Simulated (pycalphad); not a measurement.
Source of the numbers: pycalphad with the COST 507 light-alloy database (1999); pressure 1 atm. The database dates from 1999; later assessments differ in places, in temperatures and in the compounds included. Kinetics are ignored, which matters at the lower temperatures.

## Ti-0.7Nb (at.%): equilibrium cooling sequence

| T (K) | phases above | phases below |
|---|---|---|
| 1941.9 | liquid | bcc + liquid |
| 1941.8 | bcc + liquid | bcc |
| 1141.8 | bcc | bcc + hcp |
| 1102.6 | bcc + hcp | hcp |
| 668.6 | hcp | bcc + hcp |

Changes were sought between steps of 50 K, so a narrower field can be missed.
